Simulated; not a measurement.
**Li2MnF4: paramagnetic NMR shifts**

Aim: the shifts that the unpaired electrons of Mn give to the NMR lines of 7Li and 19F in Li2MnF4 at 330 K.

Method: DFT, r2SCAN, plane-wave PAW, default files (PAW set soft_2), collinear spin, scalar-relativistic.

**1. The structure**

Symmetry: R-3m, No. 166, trigonal system. The conventional cell has a = 3.343 Å, b = 3.343 Å, c = 25.935 Å, α = 90.00°, β = 90.00°, γ = 120.00°. Nearest to Mn lie 6 F at 2.14 Å. Nearest to F lie 4 Li at 1.93 to 1.95 Å. Nearest to F lie 3 Mn at 2.14 Å. Li has 4 F at 1.93 to 1.95 Å nearest. Farther neighbours and most contacts between anions are not listed.

The cell is a computed entry of the Materials Project; it need not be the form that is stable at ambient conditions. The run's cell holds 14 atoms, a multiple of the primitive cell, so that one ion can be reversed against another. The atoms were relaxed beforehand at this level of theory at fixed cell, with all moments parallel.

**2. The ferromagnetic state**

The hyperfine field is read from the state with all Mn moments parallel, which stands for the saturated paramagnet.

input.yaml reads:

```yaml
crystal:
  lattice:
    - [-1.67162289, 2.89533577, 0.0]
    - [-6.68649154, 0.0, 0.0]
    - [-1.67162289, 0.96511192, 8.64501517]
  atoms:
    - { symbol: Mn, position: [0.0, 0.0, 0.0], spin: 5.0 }
    - { symbol: Mn, position: [0.0, 0.5, 0.0], spin: 5.0 }
    - { symbol: F, position: [0.1273779973, 0.063680659, 0.6178826873] }
    - { symbol: F, position: [0.1273779973, 0.563680659, 0.6178826873] }
    - { symbol: F, position: [0.6311503235, 0.3155748059, 0.1065497413] }
    - { symbol: F, position: [0.6311503235, 0.8155748059, 0.1065497413] }
    - { symbol: F, position: [0.3688496765, 0.1844251941, 0.8934502587] }
    - { symbol: F, position: [0.3688496765, 0.6844251941, 0.8934502587] }
    - { symbol: F, position: [0.8726220027, 0.436319341, 0.3821173127] }
    - { symbol: F, position: [0.8726220027, 0.936319341, 0.3821173127] }
    - { symbol: Li, position: [0.2025578706, 0.101285507, 0.3923132448] }
    - { symbol: Li, position: [0.2025578706, 0.601285507, 0.3923132448] }
    - { symbol: Li, position: [0.7974421294, 0.398714493, 0.6076867552] }
    - { symbol: Li, position: [0.7974421294, 0.898714493, 0.6076867552] }
magnetization:
  spin_polarized: true
kpoints:
  mp_grid: { grid: [7, 7, 7] }
scf:
  lower_state_search: "off"
  occupations: { method: fermi_dirac, width: 0.02 }
hamiltonian:
  xc: r2scan
output:
  efg:
    contact_densities: true
    quadrupole_moments_barn: { Mn: 0.33, Li: -0.0401 }
  forces: false
  write_density: true
  write_potential: true
  elf: true
  volumetric_format: npy
```

Command:

```sh
$ dft run input.yaml --threads 4 --pin off --max-ram 8192MiB --backend cpu --events-out ev --progress --plain --runs-dir out
```

Numbers of over 12 decimals in the logs are rounded to 6 here.

What it wrote:

```text
[a pick of lines, long numbers rounded; other set-up, energy and force rows are left out]
Functional definition: r2SCAN
Crystal: 14 atoms, lattice volume = 167.364 Å³
Basis set: ecut = 500 eV, 4183 PW (Γ), exchange–correlation on 100×200×288 points (64 copies of the dense FFT grid, shifted against one another)
Symmetry: 8 space group operations
Magnetic group: BNS 12.58 (UNI 65), of the structure as read, at distance tolerance 5.5e-5 Å
k-points: 100 of 343
Functional: x = r2scan, c = r2scan; τ floored in thin density (d = 2e-4 eV/Å³)
SCF iter   1: F=-14589.469712 eV  HF=-15170.299718 eV  |F-HF|=5.81e2  |Δ(HF+E_count)|=         —  Δρ=4.57e-1 (↑1.86e-1 ↓4.57e-1)  dr2=6.27e2  dr2_τ=3.04e0  dr2_m=4.16e1  M=1.164 μB ∫|m|=1.232 μB  β_m=0.30  ethr=3.10e-3  ⟨swp⟩=5.8  Hψ=52209  notcnv=0  defer=288
preconditioner: auto → Kerker (q_TF=auto, 2.495 Å⁻¹)  [metal: Δε(μ)=0.001 eV  Ē_g=15.904 eV  σ=0.020 eV  W_gap=0.02  n_scr=50 (ndim 8)  ℏωp=24.7 eV  f_vac=0.000  D(μ)=11.28/eV (n_scr^D=118)]
SCF iter   2: F=-15112.011685 eV  HF=-15126.059192 eV  |F-HF|=1.40e1  |Δ(HF+E_count)|=    4.42e1  Δρ=7.60e-2 (↑7.60e-2 ↓7.28e-2)  dr2=2.04e1  dr2_τ=2.47e0  dr2_m=1.81e-1  M=10.000 μB ∫|m|=10.001 μB  β_m=0.30  ethr=3.10e-3  ⟨swp⟩=4.4  Hψ=40964  notcnv=0  defer=1783  κ⁻¹=1.0e0(r=1)
preconditioner: auto → Resta (q_TF=auto, 2.495 Å⁻¹)  ε∞=3.7  [insulator: Δε(μ)=1.930 eV  Ē_g=13.299 eV  σ=0.020 eV  W_gap=1.00  n_scr=50 (ndim 8)  ℏωp=21.9 eV  f_vac=0.000  D(μ)=0.00/eV (n_scr^D=0)  ε∞_Penn≈3.7]
SCF iter   3: F=-15120.834649 eV  HF=-15124.261972 eV  |F-HF|=3.43e0  |Δ(HF+E_count)|=    1.80e0  Δρ=4.05e-2 (↑4.00e-2 ↓4.05e-2)  dr2=6.55e0  dr2_τ=1.47e-1  dr2_m=1.79e-1  M=10.000 μB ∫|m|=10.000 μB  β_m=1.20  ethr=3.10e-3  ⟨swp⟩=3.2  Hψ=29442  notcnv=0  defer=1944
SCF iter   4: F=-15123.717456 eV  HF=-15123.827493 eV  |F-HF|=1.10e-1  |Δ(HF+E_count)|=   4.34e-1  Δρ=1.84e-2 (↑1.84e-2 ↓1.78e-2)  dr2=1.91e0  dr2_τ=3.68e-2  dr2_m=5.02e-3  M=10.000 μB ∫|m|=10.003 μB  β_m=1.20  ethr=3.10e-3  ⟨swp⟩=2.6  Hψ=26037  notcnv=0  defer=1953  κ⁻¹=1.0e0(r=1)
SCF iter   5: F=-15124.386927 eV  HF=-15124.322535 eV  |F-HF|=6.44e-2  |Δ(HF+E_count)|=   4.95e-1  Δρ=8.15e-3 (↑8.01e-3 ↓8.15e-3)  dr2=5.87e-1  dr2_τ=5.06e-3  dr2_m=8.14e-3  M=10.000 μB ∫|m|=10.006 μB  β_m=1.20  ethr=1.95e-3  ⟨swp⟩=2.5  Hψ=26421  notcnv=0  defer=1921  κ⁻¹=4.5e-2(r=2)
SCF iter   6: F=-15124.500563 eV  HF=-15124.494510 eV  |F-HF|=6.05e-3  |Δ(HF+E_count)|=   1.72e-1  Δρ=5.63e-3 (↑5.63e-3 ↓4.71e-3)  dr2=2.38e-1  dr2_τ=1.68e-3  dr2_m=1.01e-2  M=10.000 μB ∫|m|=10.006 μB  β_m=1.20  ethr=5.99e-4  ⟨swp⟩=3.0  Hψ=22376  notcnv=0  defer=1921  κ⁻¹=4.2e-2(r=3)
SCF iter   7: F=-15124.546206 eV  HF=-15124.566605 eV  |F-HF|=2.04e-2  |Δ(HF+E_count)|=   7.21e-2  Δρ=2.55e-3 (↑2.55e-3 ↓1.83e-3)  dr2=3.63e-2  dr2_τ=4.44e-4  dr2_m=7.79e-4  M=10.000 μB ∫|m|=10.005 μB  β_m=1.20  ethr=2.43e-4  ⟨swp⟩=3.3  Hψ=28054  notcnv=0  defer=1864  κ⁻¹=3.2e-3(r=4)
SCF iter   8: F=-15124.551251 eV  HF=-15124.557405 eV  |F-HF|=6.15e-3  |Δ(HF+E_count)|=   9.20e-3  Δρ=1.53e-3 (↑1.52e-3 ↓1.53e-3)  dr2=1.74e-2  dr2_τ=2.08e-4  dr2_m=1.89e-5  M=10.000 μB ∫|m|=10.005 μB  β_m=1.20  ethr=3.71e-5  ⟨swp⟩=2.7  Hψ=17047  notcnv=0  defer=1864  κ⁻¹=8.3e-4(r=5)
SCF iter   9: F=-15124.558952 eV  HF=-15124.558428 eV  |F-HF|=5.24e-4  |Δ(HF+E_count)|=   1.02e-3  Δρ=6.09e-4 (↑6.09e-4 ↓4.63e-4)  dr2=1.75e-3  dr2_τ=1.83e-5  dr2_m=3.39e-5  M=10.000 μB ∫|m|=10.005 μB  β_m=1.20  ethr=1.77e-5  ⟨swp⟩=3.3  Hψ=26218  notcnv=0  defer=1864  κ⁻¹=1.1e-4(r=6)
SCF iter  10: F=-15124.559264 eV  HF=-15124.559195 eV  |F-HF|=6.93e-5  |Δ(HF+E_count)|=   7.67e-4  Δρ=5.44e-4 (↑5.44e-4 ↓4.27e-4)  dr2=1.13e-3  dr2_τ=1.57e-5  dr2_m=8.15e-6  M=10.000 μB ∫|m|=10.005 μB  β_m=1.20  ethr=1.78e-6  ⟨swp⟩=2.3  Hψ=18732  notcnv=0  defer=1860  κ⁻¹=1.6e-5(r=7)
SCF iter  11: F=-15124.559298 eV  HF=-15124.559632 eV  |F-HF|=3.34e-4  |Δ(HF+E_count)|=   4.37e-4  Δρ=1.61e-4 (↑1.61e-4 ↓1.59e-4)  dr2=1.19e-4  dr2_τ=3.88e-6  dr2_m=5.93e-6  M=10.000 μB ∫|m|=10.005 μB  β_m=1.20  ethr=1.15e-6  ⟨swp⟩=2.2  Hψ=24180  notcnv=0  defer=1860  κ⁻¹=5.5e-6(r=8)
SCF iter  12: F=-15124.559399 eV  HF=-15124.559382 eV  |F-HF|=1.70e-5  |Δ(HF+E_count)|=   2.50e-4  Δρ=1.59e-4 (↑1.59e-4 ↓8.99e-5)  dr2=4.36e-5  dr2_τ=7.28e-7  dr2_m=4.04e-6  M=10.000 μB ∫|m|=10.005 μB  β_m=1.20  ethr=1.21e-7  ⟨swp⟩=2.0  Hψ=23393  notcnv=0  defer=1860  κ⁻¹=9.8e-6(r=8)
SCF iter  13: F=-15124.559514 eV  HF=-15124.559465 eV  |F-HF|=4.91e-5  |Δ(HF+E_count)|=   8.29e-5  Δρ=8.87e-5 (↑8.87e-5 ↓6.24e-5)  dr2=1.58e-5  dr2_τ=3.58e-7  dr2_m=5.98e-7  M=10.000 μB ∫|m|=10.005 μB  β_m=1.20  ethr=4.45e-8  ⟨swp⟩=2.1  Hψ=23089  notcnv=0  defer=1860  κ⁻¹=2.1e-6(r=8)
SCF iter  14: F=-15124.559519 eV  HF=-15124.559516 eV  |F-HF|=2.37e-6  |Δ(HF+E_count)|=   5.09e-5  Δρ=1.93e-5 (↑1.93e-5 ↓1.88e-5)  dr2=1.23e-6  dr2_τ=3.69e-8  dr2_m=6.08e-8  M=10.000 μB ∫|m|=10.005 μB  β_m=1.20  ethr=1.61e-8  ⟨swp⟩=2.5  Hψ=21474  notcnv=0  defer=1860  κ⁻¹=3.2e-6(r=8)
SCF iter  15: F=-15124.559519 eV  HF=-15124.559518 eV  |F-HF|=6.10e-7  |Δ(HF+E_count)|=   2.08e-6  Δρ=7.32e-6 (↑7.14e-6 ↓7.32e-6)  dr2=1.60e-7  dr2_τ=5.89e-9  dr2_m=1.95e-9  M=10.000 μB ∫|m|=10.005 μB  β_m=1.20  ethr=1.25e-9  ⟨swp⟩=2.0  Hψ=21530  notcnv=0  defer=1860  κ⁻¹=7.5e-6(r=8)
SCF iter  16: F=-15124.559519 eV  HF=-15124.559519 eV  |F-HF|=2.48e-7  |Δ(HF+E_count)|=   3.97e-7  Δρ=4.80e-6 (↑4.72e-6 ↓4.80e-6)  dr2=7.02e-8  dr2_τ=2.78e-9  dr2_m=5.04e-10  M=10.000 μB ∫|m|=10.005 μB  β_m=1.20  ethr=1.02e-10  ⟨swp⟩=12.2  Hψ=58954  notcnv=0  κ⁻¹=1.6e-6(r=8)
SCF iter  17: F=-15124.559519 eV  HF=-15124.559519 eV  |F-HF|=1.19e-9  |Δ(HF+E_count)|=   2.87e-7  Δρ=1.34e-6 (↑1.32e-6 ↓1.34e-6)  dr2=8.13e-9  dr2_τ=2.26e-10  dr2_m=1.06e-10  M=10.000 μB ∫|m|=10.005 μB  ethr=7.16e-11  ⟨swp⟩=4.0  Hψ=38728  notcnv=0
SCF 1 converged in 17 iterations: F = -15124.559519 eV  dr2 = 8.13e-9
SCF converged after 17 iterations
Magnetization: 10.0000 μB (54.0000 up, 44.0000 down)
Absolute magnetization: 10.0050 μB (∫|ρ↑−ρ↓|, with the PAW one-centre terms)
Per-site moments (μB) at R_I (Å): [(4.272945, 0.882232), (4.272945, 0.882232), (0.00120486, 0.797046), (0.00120486, 0.797046), (0.090791, 0.882232), (0.090791, 0.882232), (0.090791, 0.882232), (0.090791, 0.882232), (0.00120486, 0.797046), (0.00120486, 0.797046), (4.217151046747893e-5, 0.797046), (4.2171510467420294e-5, 0.797046), (4.2171510467602284e-5, 0.797046), (4.2171510467511014e-5, 0.797046)]
Free energy (F): -15124.559519 eV
Fermi energy:    4.739301 eV
--- PAW observables at the nuclei: V_zz in 10²¹ V/m², potentials from the cell's mean, atoms counted from 1 ---
  atom   1  Mn V_zz =    +5.200086   η = 0.0000   by run symmetry: allowed   C_q = +41.4934 MHz
            electrostatic potential = -3022.988705 V   contact ρ = 87681.971720 e/Å³   contact ρ_s (e/Å³): all electrons -4.060009, valence +6.501028
  atom   2  Mn V_zz =    +5.200086   η = 0.0000   by run symmetry: allowed   C_q = +41.4934 MHz
            electrostatic potential = -3022.988705 V   contact ρ = 87681.971720 e/Å³   contact ρ_s (e/Å³): all electrons -4.060009, valence +6.501028
  atom   3  F  V_zz =    -0.847508   η = 0.0001   by run symmetry: allowed
            electrostatic potential = -735.923559 V   contact ρ = 3118.926534 e/Å³   contact ρ_s (e/Å³): all electrons +0.018775, valence +0.021924
  atom   4  F  V_zz =    -0.847508   η = 0.0001   by run symmetry: allowed
            electrostatic potential = -735.923559 V   contact ρ = 3118.926534 e/Å³   contact ρ_s (e/Å³): all electrons +0.018775, valence +0.021924
  atom   5  F  V_zz =    -3.734380   η = 0.0000   by run symmetry: allowed
            electrostatic potential = -734.207787 V   contact ρ = 3120.352814 e/Å³   contact ρ_s (e/Å³): all electrons +1.303900, valence +1.557938
  atom   6  F  V_zz =    -3.734380   η = 0.0000   by run symmetry: allowed
            electrostatic potential = -734.207787 V   contact ρ = 3120.352814 e/Å³   contact ρ_s (e/Å³): all electrons +1.303900, valence +1.557938
  atom   7  F  V_zz =    -3.734380   η = 0.0000   by run symmetry: allowed
            electrostatic potential = -734.207787 V   contact ρ = 3120.352814 e/Å³   contact ρ_s (e/Å³): all electrons +1.303900, valence +1.557938
  atom   8  F  V_zz =    -3.734380   η = 0.0000   by run symmetry: allowed
            electrostatic potential = -734.207787 V   contact ρ = 3120.352814 e/Å³   contact ρ_s (e/Å³): all electrons +1.303900, valence +1.557938
  atom   9  F  V_zz =    -0.847508   η = 0.0001   by run symmetry: allowed
            electrostatic potential = -735.923559 V   contact ρ = 3118.926534 e/Å³   contact ρ_s (e/Å³): all electrons +0.018775, valence +0.021924
  atom  10  F  V_zz =    -0.847508   η = 0.0001   by run symmetry: allowed
            electrostatic potential = -735.923559 V   contact ρ = 3118.926534 e/Å³   contact ρ_s (e/Å³): all electrons +0.018775, valence +0.021924
  atom  11  Li V_zz =    +0.126048   η = 0.0000   by run symmetry: allowed   C_q = -0.1222 MHz
            electrostatic potential = -167.540975 V   contact ρ = 94.038776 e/Å³   contact ρ_s (e/Å³): all electrons +0.000273, valence +0.000251
  atom  12  Li V_zz =    +0.126048   η = 0.0000   by run symmetry: allowed   C_q = -0.1222 MHz
            electrostatic potential = -167.540975 V   contact ρ = 94.038776 e/Å³   contact ρ_s (e/Å³): all electrons +0.000273, valence +0.000251
  atom  13  Li V_zz =    +0.126048   η = 0.0000   by run symmetry: allowed   C_q = -0.1222 MHz
            electrostatic potential = -167.540975 V   contact ρ = 94.038776 e/Å³   contact ρ_s (e/Å³): all electrons +0.000273, valence +0.000251
  atom  14  Li V_zz =    +0.126048   η = 0.0000   by run symmetry: allowed   C_q = -0.1222 MHz
            electrostatic potential = -167.540975 V   contact ρ = 94.038776 e/Å³   contact ρ_s (e/Å³): all electrons +0.000273, valence +0.000251
--- Band table (eV; the first three rows and the last of 200) ---
  k-point 0 ↑: bands = ["-80.8614", "-80.8598", "-48.4201", "-48.4162", "-48.3594", "-48.3397", "-48.3340", "-48.3340", "-41.3259", "-41.2999", "-41.2840", "-41.2776", "-21.9395", "-21.5493", "-21.4721", "-21.2816", "-19.7594", "-19.6507", "-19.5626", "-19.4774", "-3.8060", "-3.2162", "-3.2162", "-3.0759", "-2.8657", "-2.5354", "-2.3299", "-1.7867", "-1.4914", "-1.4309", "-1.4309", "-1.3398", "-0.8377", "-0.8005", "- [...]
  k-point 1 ↑: bands = ["-80.8614", "-80.8598", "-48.4201", "-48.4162", "-48.3594", "-48.3397", "-48.3340", "-48.3340", "-41.3259", "-41.2999", "-41.2840", "-41.2776", "-21.9395", "-21.5493", "-21.4721", "-21.2817", "-19.7592", "-19.6507", "-19.5626", "-19.4776", "-3.8063", "-3.2162", "-3.2162", "-3.0723", "-2.8671", "-2.5352", "-2.3302", "-1.7826", "-1.4785", "-1.4310", "-1.4310", "-1.3871", "-0.8238", "-0.7746", "- [...]
  k-point 2 ↑: bands = ["-80.8614", "-80.8598", "-48.4201", "-48.4162", "-48.3594", "-48.3397", "-48.3340", "-48.3340", "-41.3259", "-41.2999", "-41.2840", "-41.2776", "-21.9395", "-21.5493", "-21.4721", "-21.2819", "-19.7587", "-19.6507", "-19.5626", "-19.4781", "-3.8072", "-3.2163", "-3.2163", "-3.0640", "-2.8700", "-2.5347", "-2.3307", "-1.7733", "-1.4702", "-1.4466", "-1.4311", "-1.4311", "-0.8774", "-0.6517", "- [...]
  k-point 99 ↓: bands = ["-74.2700", "-74.2695", "-41.9043", "-41.9027", "-41.7901", "-41.7882", "-41.7788", "-41.7694", "-41.3048", "-41.2954", "-41.2865", "-41.2816", "-21.4348", "-21.3273", "-21.2530", "-21.1941", "-19.6722", "-19.6280", "-19.5773", "-19.5388", "-2.9378", "-2.8648", "-2.7343", "-2.7292", "-2.5664", "-2.3618", "-1.5923", "-1.5778", "-1.5362", "-1.4162", "-1.1077", "-1.0799", "-0.9244", "-0.6770", " [...]
```

Elapsed: 1.8 min, on 4 threads of Arm Neoverse V2, shared host; peak memory 2.3 GiB.

The cell holds 10.00 μB on 2 Mn, so S = 2.50. The contact field is B = (2μ₀/3) μB ρ_s, 7.769 T for 1 e/Å³, and A_iso = γB/(2πS) sums over all ions. The valence part leaves out the polarisation of the shells that the files keep in the core (H has none; for Li and Na most or all inner electrons count as valence):

| site | atom | atoms in cell | links to Mn | field (T) | valence part (T) | A_iso (MHz) |
| --- | --- | --- | --- | --- | --- | --- |
| Li | 11 | 4 | no Mn linked through a nearest anion | 0.00212 | 0.00195 | 0.0140 |
| F(1) | 3 | 4 | no Mn within 3.2 Å | 0.146 | 0.170 | 2.34 |
| F(2) | 5 | 4 | bonded to 3 Mn at 2.14 Å | 10.1 | 12.1 | 162 |

Spin density in the ab plane at fractional z = 0.382, with atoms of F and Li within 0.2 Å of it.

Ten even steps from '0' (-0.03 × 1e-3 e/Å³) to '9' (3.39 × 1e-3 e/Å³), each cell a mean:
```
00000000000002662
10000000000001595
10000000000000022
00000000000000000
00000000000000000
00000000000000000
00000000000000000
00000000000000000
00000000000000000
00000000000000000
00000000000000000
00000000000001100
00000000000002662
10000000000001595
10000000000000022
00000000000000000
00000000000000000
00000000000000000
00000000000000000
00000000000000000
00000000000000000
00000000000000000
00000000000000000
00000000000001100
```
Columns run along a (3.3 Å), rows up along b (6.7 Å). Atoms in or near the plane, at fractional coordinates: F at (0.87, 0.44), F at (0.87, 0.94), Li at (0.20, 0.10), Li at (0.20, 0.60).

(Part 1 of 2 ends here.)

[Logs are printed without paths, hosts, clocks, repeated set-up lines and the standing remarks that a program may print on its own settings, such as how far it seeks lower states.]

[Hosts, paths, dates, database ids (printed as entryN), source tags and the programs' standing remarks are cut or masked in the printed files.]
